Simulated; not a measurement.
## S on Fe(110): change of the work function

Wanted: Δφ(θ) for S/Fe(110), starting from the longbridge site.

Method: plane-wave DFT, RPBE, built-in PAW, in the first sound run; inputs show where later runs differ.

## (1) Set-up

The cell holds 4 atoms: 4 Fe. Its edges and angles: a = 2.485 Å, b = 2.485 Å, c = 24.088 Å, α = 90.0°, β = 90.0°, γ = 70.5°. Vacuum lies along c.

## (2) The clean slab

The bare slab comes first, as the zero from which every change is counted. The two lowest layers are held at bulk places and the upper ones relax. The dipole correction removes the false field that a one-sided slab makes across the periodic vacuum, so each face gets a flat vacuum level of its own.

input.yaml reads:

```yaml
crystal:
  lattice:
    - [2.029396462, -1.435, 0.0]
    - [2.029396462, 1.435, 0.0]
    - [0.0, 0.0, 24.088189386]
  atoms:
    - { symbol: Fe, position: [0.0, 0.0, 0.3736270857], spin: 2.5 }
    - { symbol: Fe, position: [0.5, 0.5, 0.4578756952], spin: 2.5 }
    - { symbol: Fe, position: [0.0, 0.0, 0.5421243048], spin: 2.5 }
    - { symbol: Fe, position: [0.5, 0.5, 0.6263729143], spin: 2.5 }
magnetization:
  spin_polarized: true
kpoints:
  mp_grid: { grid: [13, 13, 1] }
hamiltonian:
  xc: rpbe
scf:
  occupations: { method: fermi_dirac, width: 0.1 }
  convergence: { dr2_threshold: 1.0e-08 }
efield:
  axis: 3
  dipole_correction: true
  ramp_position: 0.97
  ramp_width: 0.06
relax:
  f_tol: 0.02
  max_steps: 60
  constraints: [{ sites: [0, 1] }]
output:
  write_potential: true
  write_density: true
  volumetric_format: npy
```

Started as:

```sh
dft run input.yaml --threads 4 --pin off --max-ram 12288MiB --backend cpu --events-out ev --progress --plain --runs-dir out
```

Numbers of over 12 decimals in the logs are rounded to 6 here.

The program printed:

```text
Engine: dft, aarch64-unknown-linux-gnu
Pseudopotentials: kind: paw
Pseudopotential: Fe, paw, valence charge 16, recommended cutoff 420 eV (normal), Fe.paw
Functional definition: RPBE
  parameter kappa = 0.804
  parameter beta = 0.066725
  exchange = rpbe_x(kappa = kappa, mu = beta*pi^2/3)
  correlation = pbe_c(beta = beta)
Crystal: 4 atoms, lattice volume = 140.298 Å³
Basis set: ecut = 420 eV, 2715 PW (Γ), exchange–correlation on 36×36×324 points (8 copies of the dense FFT grid, shifted against one another)
Bands: 45, of which v1, the nominal top of the filled ones, is band 32 counted from 1 (31 counted from 0)
Symmetry: 4 space group operations
k-points: 49 of 169
Non-local potential: Fe, projectors of the file, l = 0: 3, l = 1: 2, l = 2: 3, l = 3: 1
PAW form: soft (Blöchl's): semilocal exchange-correlation on the pseudo side does not see the compensation charge
PAW frozen core: Fe, regenerated for the run's functional, and the local potential with it (the file was generated under x = pbe(κ = 0.804, μ = 0.219515), c = pbe(β = 0.066725))
PAW one-centre angular grid: Fe, 590 points (default); XC on 64 Gauss nodes
Initial density: superposition of atomic densities (neutral atoms: chi_scale 0, normalization atom)
Starting moments: Σ|m| = 10 μB on 4 of 4 sites
Initial wavefunctions: pseudopotential atomic-orbital guess
Functional: x = rpbe, c = pbe(β = 0.066725)
SCF iter   1: F=—  HF=-17938.601866 eV  |F-HF|=—  |Δ(HF+E_count)|=         —  Δρ=4.17e-2 (↑1.37e-2 ↓4.17e-2)  dr2=8.29e0  dr2_m=5.50e-1  M=9.790 μB ∫|m|=9.900 μB  β_m=1.00  ethr=3.10e-3  p=0.000 e·Å  D=4.69e-13 V/Å  ΔV_dip=-0.00 eV  dr2_dipole=2.91e-9  V_vac-E_F(+/−)=7.44/7.44 eV  ⟨swp⟩=11.3  Hψ=23294  notcnv=0  defer=48
Mixer restart at iter 1: flushing history
efield: sawtooth ramp at fractional position 0.9700 (set: `efield.ramp_position`, or a place that a band, a saddle search or an elastic batch's reference lends), width 0.0600; the density the first Hamiltonian is built on has a dipole p = 0.000 e·Å; the dipole correction subtracts the counter field D = 4.69e-13 V/Å, which shifts the + side's vacuum level by -0.00 eV against the − side's; the planar-averaged density in the ramp window peaks in size at 7.9e-6 e/Å³
preconditioner: auto → LDOS  [metal: Δε(μ)=0.005 eV  Ē_g=6.682 eV  σ=0.100 eV  W_gap=0.01  n_scr=18 (ndim 8)  ℏωp=17.7 eV  f_vac=0.593  D(μ)=5.33/eV (n_scr^D=20)]
spin=Collinear: LDOS preconditioning applied to the charge; magnetization (m = ρ↑ − ρ↓) channel mixes plain (no charge-response kernel on spin).
SCF iter   2: F=—  HF=-17937.574920 eV  |F-HF|=—  |Δ(HF+E_count)|=    1.03e0  Δρ=1.26e-2 (↑1.26e-2 ↓9.29e-3)  dr2=1.03e0  dr2_m=7.99e-2  M=9.807 μB ∫|m|=10.135 μB  β_m=0.34  ethr=3.10e-3  p=-0.000 e·Å  D=-7.58e-6 V/Å  ΔV_dip=0.00 eV  dr2_dipole=1.55e-5  V_vac-E_F(+/−)=6.34/6.34 eV  ⟨swp⟩=2.9  Hψ=8147  notcnv=0  defer=175
density mixer auto → msr1: a metal under ldos (density of states about μ 2.92 of a free-electron gas's, 18 screened modes)
SCF iter   3: F=—  HF=-17938.593238 eV  |F-HF|=—  |Δ(HF+E_count)|=    1.02e0  Δρ=5.95e-3 (↑5.95e-3 ↓4.22e-3)  dr2=1.39e-1  dr2_m=1.60e-2  M=9.785 μB ∫|m|=10.195 μB  β_m=0.46  ethr=1.61e-3  p=-0.000 e·Å  D=-7.09e-5 V/Å  ΔV_dip=0.00 eV  dr2_dipole=1.15e-7  V_vac-E_F(+/−)=5.63/5.62 eV  ⟨swp⟩=3.0  Hψ=7302  notcnv=0  defer=176
SCF iter   4: F=—  HF=-17939.384960 eV  |F-HF|=—  |Δ(HF+E_count)|=         —  Δρ=1.13e-2 (↑1.13e-2 ↓6.54e-3)  dr2=4.07e-2  dr2_m=9.84e-2  M=10.209 μB ∫|m|=10.668 μB  β_m=0.46  ethr=2.17e-4  p=-0.000 e·Å  D=-6.38e-5 V/Å  ΔV_dip=0.00 eV  dr2_dipole=7.88e-7  V_vac-E_F(+/−)=5.00/4.99 eV  ⟨swp⟩=3.3  Hψ=8919  notcnv=0  defer=193
SCF iter   5: F=—  HF=-17939.553951 eV  |F-HF|=—  |Δ(HF+E_count)|=   1.69e-1  Δρ=5.19e-3 (↑5.19e-3 ↓3.81e-3)  dr2=8.29e-3  dr2_m=2.43e-2  M=10.218 μB ∫|m|=10.697 μB  β_m=0.71  ethr=6.36e-5  p=-0.000 e·Å  D=-4.94e-5 V/Å  ΔV_dip=0.00 eV  dr2_dipole=5.78e-6  V_vac-E_F(+/−)=4.73/4.73 eV  ⟨swp⟩=2.7  Hψ=8985  notcnv=0  defer=198
SCF iter   6: F=—  HF=-17939.574267 eV  |F-HF|=—  |Δ(HF+E_count)|=   2.03e-2  Δρ=2.52e-3 (↑2.52e-3 ↓8.88e-4)  dr2=9.64e-3  dr2_m=3.03e-3  M=10.297 μB ∫|m|=10.777 μB  β_m=0.68  ethr=1.30e-5  p=0.000 e·Å  D=1.53e-5 V/Å  ΔV_dip=-0.00 eV  dr2_dipole=9.54e-7  V_vac-E_F(+/−)=4.62/4.62 eV  ⟨swp⟩=3.4  Hψ=10140  notcnv=0  defer=201
SCF iter   7: F=—  HF=-17939.570792 eV  |F-HF|=—  |Δ(HF+E_count)|=   3.48e-3  Δρ=8.26e-4 (↑8.26e-4 ↓5.35e-4)  dr2=1.65e-3  dr2_m=1.26e-4  M=10.282 μB ∫|m|=10.768 μB  β_m=0.67  ethr=1.30e-5  p=-0.000 e·Å  D=-2.09e-6 V/Å  ΔV_dip=0.00 eV  dr2_dipole=1.05e-8  V_vac-E_F(+/−)=4.58/4.58 eV  ⟨swp⟩=2.2  Hψ=7469  notcnv=0  defer=200
SCF iter   8: F=—  HF=-17939.572068 eV  |F-HF|=—  |Δ(HF+E_count)|=   1.28e-3  Δρ=4.05e-4 (↑4.05e-4 ↓2.47e-4)  dr2=3.39e-4  dr2_m=5.26e-5  M=10.288 μB ∫|m|=10.773 μB  β_m=0.77  ethr=2.58e-6  p=-0.000 e·Å  D=-1.29e-8 V/Å  ΔV_dip=0.00 eV  dr2_dipole=6.03e-9  V_vac-E_F(+/−)=4.57/4.57 eV  ⟨swp⟩=2.2  Hψ=6760  notcnv=0  defer=197
SCF iter   9: F=—  HF=-17939.572449 eV  |F-HF|=—  |Δ(HF+E_count)|=   3.81e-4  Δρ=1.25e-4 (↑1.12e-4 ↓1.25e-4)  dr2=4.36e-5  dr2_m=9.15e-6  M=10.293 μB ∫|m|=10.777 μB  β_m=0.89  ethr=5.30e-7  p=-0.000 e·Å  D=-4.84e-6 V/Å  ΔV_dip=0.00 eV  dr2_dipole=4.20e-8  V_vac-E_F(+/−)=4.58/4.58 eV  ⟨swp⟩=2.6  Hψ=7306  notcnv=0  defer=197
SCF iter  10: F=—  HF=-17939.572489 eV  |F-HF|=—  |Δ(HF+E_count)|=   4.03e-5  Δρ=1.53e-4 (↑1.53e-4 ↓4.95e-5)  dr2=2.85e-5  dr2_m=9.59e-6  M=10.297 μB ∫|m|=10.780 μB  β_m=0.78  ethr=6.81e-8  p=0.000 e·Å  D=1.29e-5 V/Å  ΔV_dip=-0.00 eV  dr2_dipole=5.77e-7  V_vac-E_F(+/−)=4.58/4.58 eV  ⟨swp⟩=2.7  Hψ=8642  notcnv=0  defer=197
SCF iter  11: F=—  HF=-17939.572484 eV  |F-HF|=—  |Δ(HF+E_count)|=   5.23e-6  Δρ=3.56e-5 (↑3.56e-5 ↓3.10e-5)  dr2=4.19e-6  dr2_m=3.20e-7  M=10.297 μB ∫|m|=10.780 μB  β_m=0.65  ethr=4.46e-8  p=-0.000 e·Å  D=-9.26e-6 V/Å  ΔV_dip=0.00 eV  dr2_dipole=1.87e-7  V_vac-E_F(+/−)=4.58/4.58 eV  ⟨swp⟩=3.0  Hψ=8806  notcnv=0  defer=197
SCF iter  12: F=—  HF=-17939.572483 eV  |F-HF|=—  |Δ(HF+E_count)|=   9.11e-7  Δρ=8.36e-6 (↑8.00e-6 ↓8.36e-6)  dr2=3.55e-7  dr2_m=2.83e-8  M=10.297 μB ∫|m|=10.780 μB  β_m=0.69  ethr=6.54e-9  p=0.000 e·Å  D=2.02e-6 V/Å  ΔV_dip=-0.00 eV  dr2_dipole=1.31e-9  V_vac-E_F(+/−)=4.58/4.58 eV  ⟨swp⟩=2.1  Hψ=6006  notcnv=0  defer=197
[...]
spin=Collinear: LDOS preconditioning applied to the charge; magnetization (m = ρ↑ − ρ↓) channel mixes plain (no charge-response kernel on spin).
SCF iter   2: F=—  HF=-17939.574015 eV  |F-HF|=—  |Δ(HF+E_count)|=   9.75e-5  Δρ=2.13e-4 (↑2.06e-4 ↓2.13e-4)  dr2=1.55e-4  dr2_m=6.78e-6  M=10.311 μB ∫|m|=10.796 μB  β_m=0.31  ethr=2.44e-6  p=-0.000 e·Å  D=-9.64e-5 V/Å  ΔV_dip=0.00 eV  dr2_dipole=3.66e-5  V_vac-E_F(+/−)=4.59/4.59 eV  ⟨swp⟩=2.1  Hψ=6450  notcnv=0  defer=207
density mixer auto → msr1: a metal under ldos (density of states about μ 2.69 of a free-electron gas's, 18 screened modes)
SCF iter   3: F=—  HF=-17939.574030 eV  |F-HF|=—  |Δ(HF+E_count)|=   1.50e-5  Δρ=1.70e-4 (↑1.70e-4 ↓1.05e-4)  dr2=2.16e-5  dr2_m=8.96e-6  M=10.312 μB ∫|m|=10.798 μB  β_m=0.49  ethr=2.42e-7  p=-0.000 e·Å  D=-1.40e-4 V/Å  ΔV_dip=0.00 eV  dr2_dipole=7.00e-7  V_vac-E_F(+/−)=4.59/4.59 eV  ⟨swp⟩=2.1  Hψ=5882  notcnv=0  defer=207
SCF iter   4: F=—  HF=-17939.574064 eV  |F-HF|=—  |Δ(HF+E_count)|=   3.43e-5  Δρ=5.45e-5 (↑5.45e-5 ↓5.27e-5)  dr2=2.74e-5  dr2_m=1.46e-6  M=10.313 μB ∫|m|=10.798 μB  β_m=0.60  ethr=3.37e-8  p=-0.000 e·Å  D=-1.07e-4 V/Å  ΔV_dip=0.00 eV  dr2_dipole=4.48e-6  V_vac-E_F(+/−)=4.59/4.59 eV  ⟨swp⟩=2.5  Hψ=7979  notcnv=0  defer=207
SCF iter   5: F=—  HF=-17939.574076 eV  |F-HF|=—  |Δ(HF+E_count)|=   1.17e-5  Δρ=8.22e-5 (↑8.22e-5 ↓3.15e-5)  dr2=1.11e-5  dr2_m=2.75e-6  M=10.313 μB ∫|m|=10.799 μB  β_m=0.57  ethr=3.37e-8  p=-0.000 e·Å  D=-4.34e-5 V/Å  ΔV_dip=0.00 eV  dr2_dipole=3.22e-6  V_vac-E_F(+/−)=4.59/4.59 eV  ⟨swp⟩=2.1  Hψ=6088  notcnv=0  defer=207
SCF iter   6: F=—  HF=-17939.574077 eV  |F-HF|=—  |Δ(HF+E_count)|=   1.61e-6  Δρ=4.26e-5 (↑4.26e-5 ↓1.21e-5)  dr2=1.45e-6  dr2_m=7.87e-7  M=10.313 μB ∫|m|=10.798 μB  β_m=0.54  ethr=1.74e-8  p=0.000 e·Å  D=6.25e-5 V/Å  ΔV_dip=-0.00 eV  dr2_dipole=9.14e-9  V_vac-E_F(+/−)=4.58/4.59 eV  ⟨swp⟩=2.1  Hψ=6060  notcnv=0  defer=207
SCF iter   7: F=—  HF=-17939.574077 eV  |F-HF|=—  |Δ(HF+E_count)|=   3.78e-7  Δρ=1.17e-5 (↑9.96e-6 ↓1.17e-5)  dr2=1.36e-7  dr2_m=1.13e-7  M=10.313 μB ∫|m|=10.798 μB  β_m=0.62  ethr=2.27e-9  p=0.000 e·Å  D=9.62e-5 V/Å  ΔV_dip=-0.00 eV  dr2_dipole=2.64e-8  V_vac-E_F(+/−)=4.58/4.59 eV  ⟨swp⟩=2.9  Hψ=8049  notcnv=0  defer=207
SCF iter   8: F=—  HF=-17939.574077 eV  |F-HF|=—  |Δ(HF+E_count)|=   1.56e-7  Δρ=6.57e-6 (↑6.57e-6 ↓3.12e-6)  dr2=6.54e-8  dr2_m=2.41e-8  M=10.313 μB ∫|m|=10.798 μB  β_m=0.61  ethr=2.13e-10  p=0.000 e·Å  D=1.16e-4 V/Å  ΔV_dip=-0.00 eV  dr2_dipole=2.58e-9  V_vac-E_F(+/−)=4.58/4.59 eV  ⟨swp⟩=3.0  Hψ=8905  notcnv=0  defer=207
SCF iter   9: F=—  HF=-17939.574077 eV  |F-HF|=—  |Δ(HF+E_count)|=   1.69e-8  Δρ=2.39e-6 (↑2.39e-6 ↓1.00e-6)  dr2=2.57e-8  dr2_m=2.19e-9  M=10.313 μB ∫|m|=10.798 μB  β_m=0.53  ethr=1.02e-10  p=0.000 e·Å  D=1.20e-4 V/Å  ΔV_dip=-0.00 eV  dr2_dipole=1.11e-8  V_vac-E_F(+/−)=4.58/4.59 eV  ⟨swp⟩=2.5  Hψ=7214  notcnv=0  defer=207
SCF iter  10: F=—  HF=-17939.574077 eV  |F-HF|=—  |Δ(HF+E_count)|=   2.20e-9  Δρ=1.02e-6 (↑9.30e-7 ↓1.02e-6)  dr2=1.15e-8  dr2_m=1.49e-10  M=10.313 μB ∫|m|=10.798 μB  β_m=0.59  ethr=4.02e-11  p=0.000 e·Å  D=1.24e-4 V/Å  ΔV_dip=-0.00 eV  dr2_dipole=3.97e-9  V_vac-E_F(+/−)=4.58/4.59 eV  ⟨swp⟩=2.2  Hψ=5958  notcnv=0  defer=207
SCF iter  11: F=-17939.574077 eV  HF=-17939.574077 eV  |F-HF|=4.37e-10  |Δ(HF+E_count)|=   3.18e-9  Δρ=4.39e-7 (↑4.12e-7 ↓4.39e-7)  dr2=1.96e-9  dr2_m=5.49e-11  M=10.313 μB ∫|m|=10.798 μB  ethr=1.56e-11  p=0.000 e·Å  D=1.28e-4 V/Å  ΔV_dip=-0.00 eV  dr2_dipole=8.74e-10  V_vac-E_F(+/−)=4.58/4.59 eV  ⟨swp⟩=8.4  Hψ=22597  notcnv=0
SCF 3 converged in 11 iterations: F = -17939.574077 eV  dr2 = 1.96e-9
relax step   3: F+E_penalty+E_count = -17939.57407695 eV  Δ(F+E_penalty+E_count) = -4.288e-4 eV  max|allowed force component| = 8.699e-4 eV/Å  Δτ_max = 0.0120 Å  (11 SCF iters, accepted)
NSCF: frozen V_eff on 49 k-points
the band table was solved once a step of the walk had ended and its energy, with any forces and stress, was formed, with the checks that follow a solve (25727 applications of the Hamiltonian). They found nothing against the state; the energy, forces and stress were not computed again (output.eigenvalues in the input reference)
solved again in the potential of the output density, not every published eigenvalue holds within its bar: in spin ↑, 25 eigenvalues moved, the lowest at band 43; the one that moved furthest (k=0, band 43), published at 8.286 eV, moved by -0.0041 eV, against a bar of 0.0032 eV; in spin ↓, 27 eigenvalues moved, the lowest at band 43; the one that moved furthest (k=0, band 43), published at 8.359 eV, moved by -0.0039 eV [...]
WARN: The output density's exchange-correlation potential varies sharply where the density is thin. Do not read a vacuum level from v_tot or v_xc, or from such a field of the output density. On a cell that repeats whose density bears no net charge and no dipole along the vacuum's axis use v_es (v_loc + v_h of the components); under efield.dipole_correction with no amplitude use v_es + v_field, which holds any externa [...]
SCF converged after 11 iterations
Magnetization: 10.3130 μB (37.1565 up, 26.8435 down)
Absolute magnetization: 10.7986 μB (∫|ρ↑−ρ↓|, with the PAW one-centre terms)
Spin contamination: 0.2109 ħ² per cell (⟨S²⟩ above its minimum at these occupations)
Per-site moments (μB) at R_I (Å): [(2.696687, 1.025266), (2.491155, 1.025266), (2.484873, 1.021525), (2.689858, 1.021525)]
Free energy (F): -17939.574077 eV
Harris-Foulkes:  -17939.574077 eV  (|F-HF|=4.37e-10)
Internal energy: -17939.426787 eV  (E = F + TS)
E sigma→0 (E₀):  -17939.500432 eV
Entropy (-TS):   -0.147290 eV (-36.822 meV/atom)
Fermi energy:    3.097157 eV
Dipole field:    D = 0.000176 V/Å  (p = 0.000136 e·Å, saw-weighted, corrected)
Work function:   Φ+ = 4.5817 eV   Φ− = 4.5859 eV
Levels:          The Fermi level and band energies are counted from a zero that moves with the ramp; work functions are not
--- Per-component energies (eV) ---
  E_band       = -1829.366163
  E_kinetic    = 1392.821687
  E_local      = -123093.522000  (includes V_loc(G=0)·N_el)
  E_nonlocal   = 883.418908
  E_hartree    = 60397.227878
  E_xc         = -466.869897
  E_vxc        = -599.678189  (∫ρ·V_xc dr)
  E_paw        = -5492.465729  (= ΣΔE_a)
  E_vpaw       = -1206.862642  (= ΣTr[D̂ρ^β])
  E_aug_tail   = 0.003193  (compensation charges beyond the density's cutoff)
  E_efield     = 0.000000  (sawtooth field / dipole correction)
  E_vefield    = -0.000101  (∫n·V_field dr)
  E_ewald      = 48440.151649
  E_core_change = -0.192476  (= ΣΔE_core)
  E_smearing   = -0.147290  (= −TS)
  E_closure    = -0.000000  (closes the sum)
  Σ components = -17939.574077   (vs F -17939.574077, Δ=0.00e0)
--- Forces (eV/Å), atoms counted from 1 ---
  atom   1  Fe     0.00000000     0.00000000     0.05188597
  atom   2  Fe     0.00000000     0.00000000    -0.05234647
  atom   3  Fe     0.00000000     0.00000000     0.00086991
  atom   4  Fe     0.00000000     0.00000000    -0.00042795
  max |Σ_I F_I| component: 1.85e-5 eV/Å
--- Band table (eV; the first three rows and the last of 98) ---
  k-point 0 ↑: bands = [... 28 lower, 1.4559, 1.7176, 1.8230, 1.8543, 1.8581, 1.8904, 1.8933, 1.9965, ... 9 higher]
  k-point 1 ↑: bands = [... 28 lower, 1.5152, 1.5682, 1.7031, 1.7561, 1.8367, 1.8719, 1.9055, 1.9604, ... 9 higher]
  k-point 2 ↑: bands = [... 28 lower, 1.2694, 1.4330, 1.6667, 1.6846, 1.8380, 1.8615, 1.9041, 1.9348, ... 9 higher]
  k-point 48 ↓: bands = [... 28 lower, 4.4819, 4.5532, 4.6466, 5.1962, 5.3074, 5.5029, 5.5863, 5.6153, ... 9 higher]
--- Relaxed structure (3 steps of the walk, 3 accepted, 0 SCFs on fresh bases) ---
  F+E_penalty+E_count = -17939.57407695 eV   max|allowed force component| = 8.699e-4 eV/Å
  atoms:
    - { symbol: Fe, position: [0.0, 0.0, 0.373627] }
    - { symbol: Fe, position: [0.5, 0.5, 0.457876] }
    - { symbol: Fe, position: [0.0, 0.0, 0.543099] }
    - { symbol: Fe, position: [0.5, 0.5, 0.626886] }
```

Wall time 68 s (4 threads of Arm Neoverse V1, shared host); peak memory 0.74 GiB; 4.4 min of CPU time.

Relaxation path:

```csv
step,energy less that of the first step (eV),largest force component (eV/Å)
1,0.0000,0.1613
2,-0.0012,0.0841
3,-0.0016,0.0009
```

Forces are held to the 4 operations that the run works with; a distortion that breaks them can't arise in this run.

The atoms that moved most (Å):

```csv
atom,dx,dy,dz,length
Fe3,0.000,0.000,0.023,0.023
Fe4,0.000,0.000,0.012,0.012
```

This step gave:

```yaml
energy_at_zero_smearing: -17939.5004 eV
total_moment: 10.31 μB
site_moments: 2.697, 2.491, 2.485, 2.690 μB
work_function_upper_face: 4.582 eV
dipole_along_the_normal: 1.36e-4 e·Å
```

Running mean over 2.029 Å of the planar mean; the ramp of the sawtooth is left out. The electron's electrostatic potential energy less the Fermi level by z:

```
z (Å)  electron's electrostatic potential energy less the Fermi level (eV)
  3.0                                                                 4.59
  3.5                                                                 4.59
  4.0                                                                 4.58
  4.5                                                                 4.58
  5.0                                                                 4.58
  5.5                                                                 4.56
  6.0                                                                 4.51
  6.5                                                                 4.33
  7.0                                                                 3.74
  7.5                                                                 1.51
  8.0                                                                -3.33
  8.5                                                                -7.91
  9.0                                                                -9.50
  9.5                                                                -9.60
 10.0                                                                -9.56
 10.5                                                                -9.54
 11.0                                                                -9.51
 11.5                                                                -9.39
 12.0                                                                -9.27
 12.5                                                                -9.35
 13.0                                                                -9.50
 13.5                                                                -9.60
 14.0                                                                -9.66
 14.5                                                                -9.67
 15.0                                                                -9.59
 15.5                                                                -8.48
 16.0                                                                -4.39
 16.5                                                                0.727
 17.0                                                                 3.49
 17.5                                                                 4.26
 18.0                                                                 4.49
 18.5                                                                 4.55
 19.0                                                                 4.57
 19.5                                                                 4.58
 20.0                                                                 4.58
 20.5                                                                 4.58
 21.0                                                                 4.58
```

Site moment by atom:

```
atom  site moment (μB)
 Fe1              2.70
 Fe2              2.49
 Fe3              2.48
 Fe4              2.69
```

The relaxation took 3 steps and lowered the energy by 0.0016 eV; the largest force on the free atoms ends at 8.7e-4 eV/Å.

The work function of the upper face is 4.58 eV.

(Continued in part 2 of 5.)

[Logs are printed without paths, hosts, clocks, repeated set-up lines and the standing remarks that a program may print on its own settings, such as how far it seeks lower states.]

[Hosts, paths, dates, database ids (printed as entryN), source tags and the programs' standing remarks are cut or masked in the printed files.]

[Maps of the electrostatic potential energy from the program leave out the sawtooth potential of an applied field or a dipole correction, so their vacuum need not be flat; planar profiles and work functions include it.]
